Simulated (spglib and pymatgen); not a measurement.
```cif
data_Cr2Ho2O12Te2
_chemical_formula_sum 'Ho2 Cr2 Te2 O12'
_space_group_name_H-M_alt 'P-31c'
_space_group_IT_number 163
_space_group_name_Hall '-P 3 2c'
_cell_length_a 5.19582
_cell_length_b 5.19582
_cell_length_c 9.73058
_cell_angle_alpha 90.000
_cell_angle_beta 90.000
_cell_angle_gamma 120.000
loop_
_atom_site_label
_atom_site_type_symbol
_atom_site_symmetry_multiplicity
_atom_site_Wyckoff_symbol
_atom_site_fract_x
_atom_site_fract_y
_atom_site_fract_z
_atom_site_occupancy
Ho1 Ho 2 b 0.00000 0.00000 0.00000 1
Cr1 Cr 2 c 0.33333 0.66667 0.25000 1
Te1 Te 2 d 0.66667 0.33333 0.25000 1
O1 O 12 i 0.36343 0.01004 0.36117 1
```

Question: Compute the powder pattern for Cu Kα radiation (λ = 1.54184 Å).

Answer: Simulated powder pattern, Cu Kα, λ = 1.54184 Å (kinematic, ideal powder, no thermal factors, no anomalous dispersion; the 30 strongest lines at most, above 1 %, up to 2θ = 90°):

| 2θ (°) | I/Imax (%) | hkl |
|---|---|---|
| 19.73 | 6.4 | (1 0 -1 0) |
| 21.76 | 10 | (1 0 -1 1) |
| 26.99 | 100 | (1 0 -1 2) |
| 34.07 | 2.8 | (1 0 -1 3) |
| 34.52 | 35 | (1 1 -2 0) |
| 36.95 | 7.0 | (0004) |
| 39.32 | 3.7 | (2 -1 -1 2)+(1 1 -2 2) |
| 40.08 | 2.5 | (2 0 -2 0) |
| 41.18 | 1.6 | (2 0 -2 1) |
| 42.23 | 3.4 | (1 0 -1 4) |
| 44.36 | 25 | (2 0 -2 2) |
| 49.29 | 1.2 | (2 0 -2 3) |
| 51.46 | 38 | (2 -1 -1 4)+(1 1 -2 4) |
| 53.91 | 1.5 | (2 1 -3 0) |
| 54.79 | 1.6 | (3 -1 -2 1)+(2 1 -3 1) |
| 57.39 | 24 | (3 -1 -2 2)+(2 1 -3 2) |
| 60.70 | 9.8 | (1 0 -1 6) |
| 61.57 | 1.3 | (3 -1 -2 3)+(2 1 -3 3) |
| 61.86 | 13 | (3 0 -3 0) |
| 67.16 | 1.5 | (2 1 -3 4)+(3 -1 -2 4) |
| 71.75 | 6.4 | (2 0 -2 6) |
| 72.81 | 4.3 | (2 2 -4 0) |
| 74.29 | 6.6 | (3 0 -3 4) |
| 78.66 | 1.9 | (0008) |
| 79.24 | 9.6 | (3 1 -4 2)+(4 -1 -3 2) |
| 82.12 | 8.6 | (2 1 -3 6)+(3 -1 -2 6) |
| 84.57 | 8.4 | (2 2 -4 4)+(4 -2 -2 4) |
| 87.94 | 1.1 | (4 -1 -3 4)+(3 1 -4 4) |
| 88.83 | 5.6 | (1 1 -2 8)+(2 -1 -1 8) |
| 89.40 | 3.7 | (4 0 -4 2) |

Coordinates from mp-1105351 of the Materials Project (computed, not measured). By spglib and pymatgen, symprec 0.01 Å.
